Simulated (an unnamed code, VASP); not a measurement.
# GaF: VASP beside the unnamed code, part 2 of 2

Aim: how closely do two programs agree when they are given the same cell, functional and k mesh? The cell is generated by rule, not measured, and may not be a known phase. Of the first pair: The cell is taken from a series of runs on this material, whose earlier steps may have relaxed, scaled, displaced or heated it; both programs get it as it stands.

VASP 6.6.1 and the unnamed code.

So far: The starting structure; VASP: relaxation of cell and atoms, LDA, pair 1; the unnamed code: relaxation of cell and atoms, LDA, pair 1; Comparison.

## 5. VASP: relaxation of cell and atoms, LDA, pair 2

Level of this step: LDA; plane waves and PAW (Ga_d, F); invented cell (VASP).

The relaxed volume is the usual yardstick between codes: in a stiff, nearly cubic crystal its relative difference is about their pressure difference at one cell divided by the bulk modulus. Its start cell is another than that of the pair before, and may be another structure of the material.

File INCAR:

```
SYSTEM = GaF
PREC = Accurate
ENCUT = 600
EDIFF = 1E-07
NELM = 120
ISMEAR = 0
SIGMA = 0.02
LREAL = .FALSE.
ALGO = Normal
GGA = CA
NBANDS = 16
LORBIT = 11
LWAVE = .FALSE.
LCHARG = .FALSE.
ISIF = 3
IBRION = 2
NSW = 80
EDIFFG = -0.005
LASPH = .TRUE.
GGA_COMPAT = .FALSE.
NELMIN = 4
EFERMI = MIDGAP
KPAR = 2
```

File POSCAR:

```
GaF
1.0
   -1.7842778442      1.7842778442      2.5175889188
    1.7842778442     -1.7842778442      2.5175889188
    1.7842778442      1.7842778442     -2.5175889188
Ga F
1 1
Direct
    0.0000000000      0.0000000000      0.0000000000
    0.5000000000      0.5000000000      0.0000000000
```

File KPOINTS:

```
Automatic mesh
0
Gamma
14 14 14
0 0 0
```

The projector-augmented-wave data sets are Ga_d and F (LDA family, release 64).

Run with:

```console
$ mpirun -np 2 vasp_std
```

Numbers of over 12 decimals in the logs are rounded to 6 here.

Log:

```text
[... set-up lines as in an earlier step ...]
 entering main loop
       N       E                     dE             d eps       ncg     rms          rms(c)
DAV:   1     0.129232508790E+03    0.12923E+03   -0.11737E+04  8272   0.222E+03
DAV:   2     0.613650031087E+00   -0.12862E+03   -0.12161E+03  8904   0.399E+02
DAV:   3    -0.928295593264E+01   -0.98966E+01   -0.98755E+01  8944   0.915E+01
DAV:   4    -0.941805113801E+01   -0.13510E+00   -0.13508E+00  9904   0.113E+01
[...]
DAV:  12    -0.857693085626E+01   -0.10714E-06   -0.50627E-07 10024   0.727E-03    0.313E-03
DAV:  13    -0.857693072281E+01    0.13345E-06   -0.23611E-07  8688   0.444E-03    0.157E-04
DAV:  14    -0.857693072476E+01   -0.19495E-08   -0.50064E-09  5000   0.751E-04
   1 F= -.85769307E+01 E0= -.85769307E+01  d E =-.857693E+01
[...]
N       E                     dE             d eps       ncg     rms          rms(c)
DAV:   1    -0.857713341020E+01   -0.20269E-03   -0.27871E-03  9360   0.701E-01    0.963E-02
DAV:   2    -0.857697392998E+01    0.15948E-03   -0.57934E-04  8880   0.258E-01    0.327E-02
DAV:   3    -0.857695052646E+01    0.23404E-04   -0.44691E-05 10568   0.838E-02    0.180E-02
DAV:   4    -0.857694076784E+01    0.97586E-05   -0.60552E-06 10288   0.388E-02    0.365E-03
DAV:   5    -0.857694007371E+01    0.69413E-06   -0.12712E-06 10624   0.152E-02    0.815E-04
DAV:   6    -0.857694006522E+01    0.84829E-08   -0.52050E-08  5248   0.223E-03
   2 F= -.85769401E+01 E0= -.85769401E+01  d E =-.934046E-05
 trial-energy change:   -0.000009  1 .order   -0.000008   -0.000014   -0.000003
 step:   1.1769(harm=  1.2869)  dis= 0.00000  next Energy=    -8.576940 (dE=-0.962E-05)
 reached required accuracy - stopping structural energy minimisation
```

OUTCAR, selected parts (step 5):

```text
  Total       -0.0041539     -0.0041539      0.0087601      0.0000000      0.0000000      0.0000000
  in kB       -0.2077602     -0.2077602      0.4381477      0.0000000      0.0000000      0.0000000
  external PRESSURE =       0.0075424 kB  Pullay stress =       0.0000000 kB

 POSITION                                       TOTAL-FORCE (eV/Angst)
 -----------------------------------------------------------------------------------
      3.56711      0.00000      0.00000        -0.000000      0.000000      0.000000
      0.00000      0.00000      2.51750         0.000000     -0.000000     -0.000000
 -----------------------------------------------------------------------------------
    total drift:                                0.000000     -0.000000      0.000000

  FREE ENERGIE OF THE ION-ELECTRON SYSTEM (eV)
  ---------------------------------------------------
  free  energy   TOTEN  =        -8.5769400652 eV

  energy  without entropy=       -8.5769400652  energy(sigma->0) =       -8.57694007

[... 1 part as in an earlier step ...]

[... 3 further parts left out ...]
[key lines of the parts left out:]
E-fermi :   2.8335
```

## 6. The unnamed code: relaxation of cell and atoms, LDA, pair 2

Its own start cell and the same functional (in two slightly different forms), mesh and smearing now go to the unnamed code, which takes its cutoff from its data sets.

The two relaxations start from unlike cells of this crystal, so only their ends are compared.

File input.yaml:

```yaml
crystal:
  lattice:
    - [-1.67348, 1.67348, 2.69235]
    - [1.67348, -1.67348, 2.69235]
    - [1.67348, 1.67348, -2.69235]
  atoms:
    - { symbol: Ga, position: [0.0, 0.0, 0.0] }
    - { symbol: F, position: [0.5, 0.5, 0.0] }
kpoints:
  mp_grid: { grid: [14, 14, 14] }
hamiltonian:
  xc: lda
scf:
  occupations: { method: gaussian, width: 0.02 }
output:
  forces: true
  stress: true
  eigenvalues: true
  write_density: true
  write_potential: true
  elf: true
  volumetric_format: npy
relax:
  adjacent_minimum: "off"
  f_tol: 0.005
  max_steps: 80
  cell: { stress_tol: 0.05 }
```

Run with:

```console
$ dft run input.yaml --threads 4 --pin off --max-ram 7168MiB --backend cpu --events-out ev --progress --plain --runs-dir out
```

Log:

```text
[...]
Crystal: 2 atoms, lattice volume = 30.160 Å³
Basis set: ecut = 420 eV, 565 PW (Γ)
Bands: 14, of which v1, the nominal top of the filled ones, is band 10 counted from 1 (9 counted from 0)
Symmetry: 16 space group operations
[...]
k-points: 244 of 2744
[...]
k-point 243: bands = [... 6 lower, -0.3384, 0.7838, 0.7838, 3.0869, 8.9785, 12.1060, 12.1060, 12.8349]
--- Relaxed structure (8 steps of the walk, 8 accepted, 3 SCFs on fresh bases) ---
[...]
cell:  # Å, volume = 32.0987 Å³
    - [-1.782875, 1.782875, 2.524559]
    - [1.782875, -1.782875, 2.524559]
    - [1.782875, 1.782875, -2.524559]
  atoms:
    - { symbol: Ga, position: [0, 0, 0] }
    - { symbol: F, position: [0.5, 0.5, 0] }
[key lines of the parts left out:]
SCF converged after 5 iterations
Free energy (F): -4500.552432 eV
Fermi energy:    5.988218 eV
P = ⅓ Tr σ = 0.0069 GPa (0.069 kbar)
```

The job ended after 20 s (4 threads of Arm Neoverse V1, shared host).

## 7. Comparison

Both answers:

```tsv
quantity	unnamed code	VASP	difference
volume (Å³)	32.10	32.03	+0.20 %
edge a after relaxation, in the typed setting (Å)	3.568	3.564	+0.12 %
```

Found at a tolerance of 0.01 Å, the end structures differ in symmetry: Fm-3m in the unnamed code, I4/mmm in VASP; the atoms lie within 0.05 Å of each other, which can come from where the walks stopped or from unlike electronic states.

## 8. The unnamed code: relaxation of cell and atoms, LDA, pair 3

The relaxed volume is the usual yardstick between codes: in a stiff, nearly cubic crystal its relative difference is about their pressure difference at one cell divided by the bulk modulus. This pair takes another cell of the material, with 4 atoms against 2 for the pair before.

The two relaxations start from unlike cells of this crystal, so only their ends are compared.

File input.yaml:

```yaml
crystal:
  lattice:
    - [0.0, -3.5671167544, 0.0]
    - [-3.5671167544, 0.0, 0.0]
    - [0.0, 0.0, -5.0458593138]
  atoms:
    - { symbol: Ga, position: [0.0, 0.0, 1.95934e-05] }
    - { symbol: Ga, position: [0.5, 0.5, 0.4999804066] }
    - { symbol: F, position: [0.0, 0.0, 0.3810906205] }
    - { symbol: F, position: [0.5, 0.5, 0.1189093795] }
kpoints:
  mp_grid: { grid: [8, 8, 6] }
hamiltonian:
  xc: lda
scf:
  occupations: { method: fixed }
output:
  forces: true
  stress: true
  eigenvalues: true
relax:
  adjacent_minimum: "off"
  f_tol: 0.002
  max_steps: 120
  cell: { stress_tol: 0.03 }
```

Log:

```text
[...]
Crystal: 4 atoms, lattice volume = 64.205 Å³
Basis set: ecut = 420 eV, 1245 PW (Γ)
Bands: 24, of which v1, the nominal top of the filled ones, is band 20 counted from 1 (19 counted from 0)
Symmetry: 16 space group operations
[...]
k-points: 60 of 384
[...]
--- Relaxed structure (12 steps of the walk, 12 accepted, 3 SCFs on fresh bases) ---
[...]
cell:  # Å, volume = 59.1125 Å³
    - [0.0, -3.305241, 0.0]
    - [-3.305241, 0.0, 0.0]
    - [0.0, 0.0, -5.410940]
  atoms:
    - { symbol: Ga, position: [0, 0, -0.015744] }
    - { symbol: Ga, position: [0.5, 0.5, 0.515744] }
    - { symbol: F, position: [0, 0, 0.364887] }
    - { symbol: F, position: [0.5, 0.5, 0.135113] }
[key lines of the parts left out:]
SCF converged after 5 iterations
Free energy (F): -9001.822603 eV
Fermi energy:    6.141091 eV
P = ⅓ Tr σ = 0.0046 GPa (0.046 kbar)
```

It took 22 s on 4 threads of Arm Neoverse V1, shared host.

## 9. VASP: relaxation of cell and atoms, LDA, pair 3

Its own start cell and the same functional (in two slightly different forms) and mesh now go to VASP, with its own data sets.

INCAR: that of step 5 with these lines changed.

```diff
@@ -6,3 +6,3 @@
 ISMEAR = 0
-SIGMA = 0.02
+SIGMA = 0.01
 LREAL = .FALSE.
@@ -10,3 +10,3 @@
 GGA = CA
-NBANDS = 16
+NBANDS = 26
 LORBIT = 11
```

File POSCAR:

```
GaF
1.0
    0.0000000000     -3.2904427537      0.0000000000
   -3.2904427537      0.0000000000      0.0000000000
    0.0000000000      0.0000000000     -5.3968727774
Ga F
2 2
Direct
    0.0000000000      0.0000000000      0.9812788274
    0.4999998598      0.4999998598      0.5187212716
    0.0000000000      0.0000000000      0.3660423021
    0.4999998598      0.4999998598      0.1339577970
```

File KPOINTS:

```
Automatic mesh
0
Gamma
8 8 6
0 0 0
```

Run with:

```console
$ mpirun -np 2 vasp_std
```

Log:

```text
[banner, memory and clock lines left out]
running    2 mpi-ranks, on    1 nodes
[...]
LDA part: xc-table for (Slater(with rela. corr.)+CA(PZ))
 , standard interpolation
 POSCAR, INCAR and KPOINTS ok, starting setup
[...]
entering main loop
       N       E                     dE             d eps       ncg     rms          rms(c)
DAV:   1     0.393358606418E+03    0.39336E+03   -0.22181E+04  3344   0.291E+03
DAV:   2     0.350012085424E+02   -0.35836E+03   -0.34391E+03  3416   0.568E+02
DAV:   3    -0.171573039794E+02   -0.52159E+02   -0.51635E+02  3544   0.176E+02
DAV:   4    -0.191939628024E+02   -0.20367E+01   -0.20296E+01  3946   0.364E+01
[...]
DAV:  12    -0.178526711961E+02    0.31515E-06   -0.13774E-05  3786   0.320E-02    0.274E-03
DAV:  13    -0.178526709728E+02    0.22330E-06   -0.11965E-06  3632   0.105E-02    0.118E-03
DAV:  14    -0.178526709595E+02    0.13271E-07   -0.10659E-07  2280   0.273E-03
   1 F= -.17852671E+02 E0= -.17852671E+02  d E =-.178527E+02
[...]
N       E                     dE             d eps       ncg     rms          rms(c)
DAV:   1    -0.178527023305E+02   -0.31358E-04   -0.13334E-03  3356   0.305E-01    0.337E-02
DAV:   2    -0.178526854217E+02    0.16909E-04   -0.77021E-05  3432   0.994E-02    0.181E-02
DAV:   3    -0.178526775030E+02    0.79187E-05   -0.92286E-06  3992   0.345E-02    0.587E-03
DAV:   4    -0.178526767194E+02    0.78363E-06   -0.28317E-06  3952   0.147E-02    0.845E-04
DAV:   5    -0.178526767378E+02   -0.18449E-07   -0.34724E-07  2938   0.562E-03
   2 F= -.17852677E+02 E0= -.17852677E+02  d E =-.577832E-05
 trial-energy change:   -0.000006  1 .order   -0.000005   -0.000008   -0.000002
 step:   1.2160(harm=  1.3796)  dis= 0.00022  next Energy=   -17.852677 (dE=-0.603E-05)
 reached required accuracy - stopping structural energy minimisation
```

Parts of OUTCAR (step 9):

```text
  Total       -0.0078443     -0.0078443      0.0052520      0.0000000      0.0000000      0.0000000
  in kB       -0.2150590     -0.2150590      0.1439892      0.0000000      0.0000000      0.0000000
  external PRESSURE =      -0.0953763 kB  Pullay stress =       0.0000000 kB

 POSITION                                       TOTAL-FORCE (eV/Angst)
 -----------------------------------------------------------------------------------
     -0.00000      0.00000     -5.29702        -0.000000      0.000000     -0.000905
     -1.64512     -1.64512     -2.80037         0.000000      0.000000      0.000905
     -0.00000      0.00000     -1.97612        -0.000000      0.000000     -0.000923
     -1.64512     -1.64512     -0.72301        -0.000000      0.000000      0.000923
 -----------------------------------------------------------------------------------
    total drift:                               -0.000978     -0.000978      0.000793

  FREE ENERGIE OF THE ION-ELECTRON SYSTEM (eV)
  ---------------------------------------------------
  free  energy   TOTEN  =       -17.8526767378 eV

  energy  without entropy=      -17.8526767378  energy(sigma->0) =      -17.85267674

[... 1 part as in an earlier step ...]

[... 3 further parts left out ...]
[key lines of the parts left out:]
E-fermi :   3.6051
```

## 10. Comparison

Both answers:

```tsv
quantity	unnamed code	VASP	difference
volume (Å³)	59.11	58.44	+1.15 %
edge a after relaxation, in the typed setting (Å)	3.305	3.290	+0.46 %
edge c after relaxation, in the typed setting (Å)	5.411	5.398	+0.23 %
```

## 11. Outcome

| Quantity | Value |
| --- | --- |
| difference in volume (relaxation of cell and atoms, LDA, pair 1) | 0.19 % |
| difference in volume (relaxation of cell and atoms, LDA, pair 2) | 0.20 % |
| difference in volume (relaxation of cell and atoms, LDA, pair 3) | 1.2 % |

What this shows: The difference in volume is 1.2 % (relaxation of cell and atoms, LDA, pair 3), at about the 1.2 % picked in this series as the mark of a large difference, as far as the stopping tolerances let one tell. 2 further pairs of this series are not shown here. Such differences can come from data sets, numerical settings and the points named under the comparisons, not from the functional's error against experiment.

[Lines on the potential files, build, host, timing and source positions are cut from VASP's logs without a mark.]

[Logs are printed without paths, hosts, clocks, repeated set-up lines and the standing remarks that a program may print on its own settings, such as how far it seeks lower states.]

[Hosts, paths, dates, database ids (printed as entryN), source tags and the programs' standing remarks are cut or masked in the printed files.]

[VASP runs that did not converge can be left out without a line of their own.]
